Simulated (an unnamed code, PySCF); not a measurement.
The pair A = PH3 (SMILES P) (first 4 atoms), B = C2H6O (SMILES CCO); geometry from B3LYP-D3(BJ)/def2-TZVP.
(charge 0, multiplicity 1):
```csv
atom,x (Å),y (Å),z (Å)
P,-1.2294,-0.4333,-0.0110
H,-1.3532,-0.6055,-1.4169
H,-1.4790,0.9585,-0.0629
H,0.1771,-0.2784,-0.0646
C,0.4224,-1.2170,3.5730
C,0.9064,0.1532,3.1333
O,-0.1436,0.9735,2.6234
H,1.2600,-1.8299,3.9137
H,-0.0765,-1.7317,2.7511
H,-0.2850,-1.1332,4.4030
H,1.4184,0.6619,3.9593
H,1.6213,0.0620,2.3143
H,-0.8502,1.0076,3.2776
```

Programs: the unnamed code with Gaussian orbitals; PySCF for the dispersion terms. Each number belongs to the level named beside it.

The monomers are drawn apart, rigid, along the line of their centres of mass. Counterpoise-corrected interaction energies (kcal/mol):

```
level                   R = 4.824 Å  R = 6.095 Å
----------------------  -----------  -----------
PBE/def2-TZVPPD             -0.4760      -0.1246
PBE-D3(BJ)/def2-TZVPPD      -0.8548      -0.2244
wB97M-V/def2-TZVPPD         -0.7355      -0.2142
```

Question: R is the distance of the centres of mass. Find the local exponent m of E ∝ R⁻ᵐ between the two points.

Answer: 
m = ln(E₁/E₂)/ln(R₂/R₁): PBE/def2-TZVPPD 5.7; PBE-D3(BJ)/def2-TZVPPD 5.7; wB97M-V/def2-TZVPPD 5.3. For scale, two fixed dipoles give m = 3, dipole and quadrupole 4, quadrupoles 5, and dispersion or dipole-induced dipole 6 at long range; at these distances several terms mix, and what is left of overlap and damping shifts m, so it need not match one of them.
